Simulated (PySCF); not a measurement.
Gas-phase reaction: 3 BF + HBNH + 5 H₂ ⇌ BF₃.NH₃ + 3 BH₃

Energies from PySCF, thermal terms from the rigid-rotor harmonic-oscillator model, ideal gas at 1 bar. † marks an energy on the PBE0/def2-TZVP geometry and frequencies; other levels use their own. MP2 freezes the core. 6-31G* has spherical d functions here. All species are closed-shell singlets. Adducts (BF₃.NH₃) have no counterpoise correction, and HF, PBE, BLYP, B3LYP and PBE0 lack dispersion. HBNH, BF₃.NH₃: computed as isolated molecules; such fragments, hydroxides, amides, oligomers or adducts are transient or little studied in the gas. MP2 isn't extrapolated to the basis-set limit; its ΔH°(298 K) is -752.2 kJ in def2-SVP and -725.0 kJ in def2-TZVPP. The harmonic model lacks anharmonicity and excited electronic states, which grow with temperature; levels with a mode under 35 cm⁻¹ are left out. Internal rotation in BF₃.NH₃ is treated as a harmonic vibration of one conformer, which makes the entropy rough.

ΔH° and ΔS° at 298 K: BLYP/def2-TZVP† -617 kJ, -598 J/K; HF/6-31G* -815 kJ, -597 J/K; MP2/def2-TZVPP† -725 kJ, -598 J/K; PBE/def2-SVP -756 kJ, -592 J/K; PBE/def2-TZVP† -705 kJ, -598 J/K; PBE0/def2-QZVP† -771 kJ, -598 J/K.

With the heat capacities included, give log10 K (1 bar) at 600, 800, 1000, 2000, 2500 K from BLYP/def2-TZVP†, HF/6-31G*, MP2/def2-TZVPP†, PBE/def2-SVP, PBE/def2-TZVP†, PBE0/def2-QZVP†.


| T (K) | BLYP/def2-TZVP† | HF/6-31G* | MP2/def2-TZVPP† | PBE/def2-SVP | PBE/def2-TZVP† | PBE0/def2-QZVP† |
|---|---|---|---|---|---|---|
| 600 | 21.8 | 39.0 | 31.2 | 34.2 | 29.4 | 35.2 |
| 800 | 7.9 | 20.8 | 15.0 | 17.3 | 13.7 | 18.0 |
| 1000 | -0.4 | 9.8 | 5.2 | 7.2 | 4.2 | 7.6 |
| 2000 | -16.9 | -12.0 | -14.1 | -12.8 | -14.6 | -12.9 |
| 2500 | -20.0 | -16.2 | -17.8 | -16.6 | -18.2 | -16.8 |
